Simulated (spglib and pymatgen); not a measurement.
# Ba2YbInSe5 in Cmc2₁

Space group Cmc2₁ (No. 36); a = 4.3678 Å, b = 19.0177 Å, c = 13.4256 Å, α = 90.00°, β = 90.00°, γ = 90.00°

| atom | site | symmetry | x | y | z |
|---|---|---|---|---|---|
| Ba | 4a | m.. | 0.0000 | 0.1336 | 0.6868 |
| Ba | 4a | m.. | 0.0000 | 0.1176 | 0.3182 |
| Yb | 4a | m.. | 0.0000 | 0.2081 | 0.9854 |
| In | 4a | m.. | 0.0000 | 0.5544 | 0.0622 |
| Se | 4a | m.. | 0.0000 | 0.6404 | 0.4989 |
| Se | 4a | m.. | 0.0000 | 0.2919 | 0.3399 |
| Se | 4a | m.. | 0.0000 | 0.6874 | 0.1332 |
| Se | 4a | m.. | 0.0000 | 0.4954 | 0.2336 |
| Se | 4a | m.. | 0.0000 | 0.0500 | 0.9482 |

Q: What layers does a cut along (100) meet, and what is the surface unit cell?

A: Surface mesh 13.426 Å × 19.018 Å, angle 90.0°, area 255.32 Å². The stacking repeats (up to a lateral shift) every 2.184 Å. Layers (atoms within 0.1 Å grouped), per mesh:

| layer | height (Å) | atoms | formal charge | gap to next (Å) |
|---|---|---|---|---|
| 1 | 0.00 | Ba4 In2 Se10 Yb2 | 0 | 2.18 |

With formal charges Ba +2, Yb +3, In +3, Se -2: every layer is neutral, Tasker type I (non-polar).

The structure is the DFT-relaxed one (GGA, GGA+U or r2SCAN) of Materials Project entry mp-1188896. (spglib and pymatgen; tolerance 0.01 Å.)
